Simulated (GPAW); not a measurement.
**GPAW run on Nb2Ru (Fmmm, 3 atoms in the cell): self-consistent single point**

Method of the run: PBEsol, GPAW PAW datasets PBEsol (made by gpaw-setup) (plane waves; GPAW).

Input:

```python
from ase import Atoms
from ase.units import GPa
from gpaw import GPAW

atoms = Atoms(['Nb', 'Nb', 'Ru'],
              cell=[[0.000000, 2.329655, 6.622190],
                    [1.643765, 0.000000, 6.622190],
                    [1.643765, 2.329655, 0.000000]],
              scaled_positions=[[0.339600, 0.339600, 0.660400],
                                [0.660400, 0.660400, 0.339600],
                                [0.000000, 0.000000, 0.000000]],
              pbc=True)

calc = GPAW(mode={'name': 'pw', 'ecut': 550},
            xc='PBEsol',
            kpts=(7, 7, 7),
            occupations={'name': 'fermi-dirac', 'width': 0.1},
            nbands=-7,
            convergence={'forces': 0.001},
            symmetry={'symmorphic': False, 'tolerance': 0.0005},
            maxiter=100)

atoms.calc = calc

energy = atoms.get_potential_energy()
print('Energy (eV):', round(energy, 6))
forces = atoms.get_forces()
print('Forces (eV/Ang):')
print(forces.round(5))
stress = atoms.get_stress()
print('Stress (GPa, Voigt):', (stress / GPa).round(4))
```

Output (repeated stretches shortened):

```
Input parameters:
  convergence: {forces: 0.001}
  kpts: [7 7 7]
  maxiter: 100
  mode: {ecut: 550,
         name: pw}
  nbands: -7
  occupations: {name: fermi-dirac,
                width: 0.1}
  symmetry: {symmorphic: False,
             tolerance: 0.0005}
  xc: PBEsol

species:
  Nb:
    name: Niobium
    Z: 41.0
    valence: 13
    core: 28
    charge: 0.0
    file: Nb.PBEsol.gz

    # Using partial waves for Nb as LCAO basis

  Ru:
    name: Ruthenium
    Z: 44.0
    valence: 16
    core: 28
    charge: 0.0
    file: Ru.PBEsol.gz

    # Using partial waves for Ru as LCAO basis

Reference energy: -330879.262742  # eV

Spin-paired calculation

site-packages/gpaw/utilities/gpts.py:44: UserWarning: Initial realspace grid (40,40,16) inconsistent with symmetries.
site-packages/gpaw/utilities/gpts.py:71: UserWarning: Using symmetrized grid: (40,40,40).

  warnings.warn('Using symmetrized grid: ({},{},{}).\n'.format(*N_c))
Convergence criteria:
 Maximum [total energy] change in last 3 cyles: 0.0005 eV / valence electron
 Maximum integral of absolute [dens]ity change: 0.0001 electrons / valence electron
 Maximum integral of absolute [eigenst]ate change: 4e-08 eV^2 / valence electron
 Maximum change in the atomic [forces] across last 2 cycles: 0.001 eV/Ang OR
Maximum error relative to the maximum force is below inf
 Maximum number of scf [iter]ations: 100

Symmetries present (total): 8
Symmetries with fractional translations: 0
343 k-points: 7 x 7 x 7 Monkhorst-Pack grid
64 k-points in the irreducible part of the Brillouin zone
       k-points in crystal coordinates                weights
   0:     0.00000000    0.00000000    0.00000000          1/343
   1:     0.00000000    0.14285714    0.14285714          2/343
   2:     0.00000000    0.28571429    0.28571429          2/343
   [... 7 lines left out ...]
          ...
  63:     0.42857143    0.42857143    0.42857143          8/343

Wave functions: Plane wave expansion
  Cutoff energy: 550.000 eV
  Number of coefficients (min, max): 1459, 1513
  Pulay-stress correction: 0.000000 eV/Ang^3 (de/decut=0.000000)

Occupation numbers: Fermi-Dirac:
  width: 0.1000  # eV

Eigensolver

Densities:
  Coarse grid: 40*40*40 grid
  Fine grid: 80*80*80 grid
  Total Charge: 0.000000

Density mixing:
  Method: separate
  Backend: pulay
  Linear mixing parameter: 0.05
  old densities: 5
  Damping of long wavelength oscillations: 50

Hamiltonian:
  XC and Coulomb potentials evaluated on a 80*80*80 grid
  External potential:
    NoExternalPotential

XC parameters: PBEsol with 2 nearest neighbor stencil

Number of atoms: 3
Number of atomic orbitals: 39
Number of bands in calculation: 28
Number of valence electrons: 42
Bands to converge: occupied

Density initialized from atomic densities
  28 bands from LCAO basis set

Atomic positions and initial magnetic moments

Positions:
   0 Nb     1.643765    2.329655    4.497791    ( 0.0000,  0.0000,  0.0000)
   1 Nb     1.643765    2.329655    8.746589    ( 0.0000,  0.0000,  0.0000)
   2 Ru     0.000000    0.000000    0.000000    ( 0.0000,  0.0000,  0.0000)

Unit cell:
           periodic     x           y           z      points  spacing
  1. axis:    yes    0.000000    2.329655    6.622190    40     0.0658
  2. axis:    yes    1.643765    0.000000    6.622190    40     0.0658
  3. axis:    yes    1.643765    2.329655    0.000000    40     0.0658

  Lengths:   7.020021   6.823149   2.851185
  Angles:   82.016412  74.266925  23.716662

Effective grid spacing dv^(1/3) = 0.0925

     iter     time        total  log10-change:
                         energy   eigst   dens  force
iter:   1 --:--:--   -35.025273
iter:   2 --:--:--   -34.477140   -1.18  -1.16
iter:   3 --:--:--   -33.858363   -1.69  -1.20
iter:   4 --:--:--   -32.738873   -0.69  -1.27
iter:   5 --:--:--   -32.974338   -1.24  -1.81
iter:   6 --:--:--   -32.796507   -1.19  -1.80
iter:   7 --:--:--   -32.724961   -1.93  -1.98
iter:   8 --:--:--   -32.801666   -1.85  -2.36
iter:   9 --:--:--   -32.702623   -1.96  -2.03
iter:  10 --:--:--   -32.703199   -3.26  -3.08
iter:  11 --:--:--   -32.702985c  -4.76  -3.09
iter:  12 --:--:--   -32.703101c  -4.31  -3.21
iter:  13 --:--:--   -32.703057c  -5.83  -3.15
iter:  14 --:--:--   -32.704806c  -3.77  -3.15
iter:  15 --:--:--   -32.703045c  -3.98  -2.81
iter:  16 --:--:--   -32.702917c  -4.08  -3.23
iter:  17 --:--:--   -32.702896c  -5.92  -3.83
iter:  18 --:--:--   -32.702904c  -5.69  -4.00
iter:  19 --:--:--   -32.702896c  -5.88  -3.81
iter:  20 --:--:--   -32.702889c  -6.17  -4.10c
iter:  21 --:--:--   -32.702885c  -6.45  -4.21c
iter:  22 --:--:--   -32.702885c  -7.65c -4.39c
iter:  23 --:--:--   -32.702886c  -7.47c -4.47c -2.48
iter:  24 --:--:--   -32.702886c  -8.27c -4.55c -2.91
iter:  25 --:--:--   -32.702887c  -7.37  -4.57c
iter:  26 --:--:--   -32.702887c  -8.61c -5.00c -2.72
iter:  27 --:--:--   -32.702887c  -9.44c -5.26c -3.58c

Converged after 27 iterations.

Dipole moment: (0.000000, -0.000000, 0.000000) |e|*Ang

Energy contributions relative to reference atoms: (reference = -330879.262742)

Kinetic:        -15.619165
Potential:       +1.138548
External:        +0.000000
XC:             -17.860526
Entropy (-ST):   -0.108760
Local:           -0.307363
SIC:             +0.000000
--------------------------
Free energy:    -32.757267
Extrapolated:   -32.702887

Showing only first 2 kpts
 Kpt  Band  Eigenvalues  Occupancy
  0    19     10.87359    1.99867
  0    20     11.33107    1.87835
  0    21     11.35278    1.85104
  0    22     12.21762    0.00435

  1    19     10.88381    1.99852
  1    20     11.02868    1.99372
  1    21     11.16503    1.97568
  1    22     11.28493    1.92154

Fermi level: 11.60476

No gap
No difference between direct/indirect transitions
Energy (eV): -32.702887

Forces in eV/Ang:
  0 Nb    0.00000    0.00000    0.01746
  1 Nb    0.00000    0.00000   -0.01746
  2 Ru    0.00000    0.00000    0.00000

Stress tensor:
     0.061659     0.000000     0.000000
     0.000000     0.069479    -0.000000
     0.000000    -0.000000     0.061268
Stress (GPa, Voigt): [ 9.8789 11.1317  9.8162 -0.      0.      0.    ]
```

The run converged in 27 iterations. GPAW prints stress with tension positive.

The starting cell comes from a database of computed structures (which also holds hypothetical and non-ambient phases and stackings), without a prior relaxation at this level. Spin polarisation is off. With a pressure of about -10 GPa the cell is away from its equilibrium volume at this level.

Cost on one core of a shared machine: roughly 6 min.
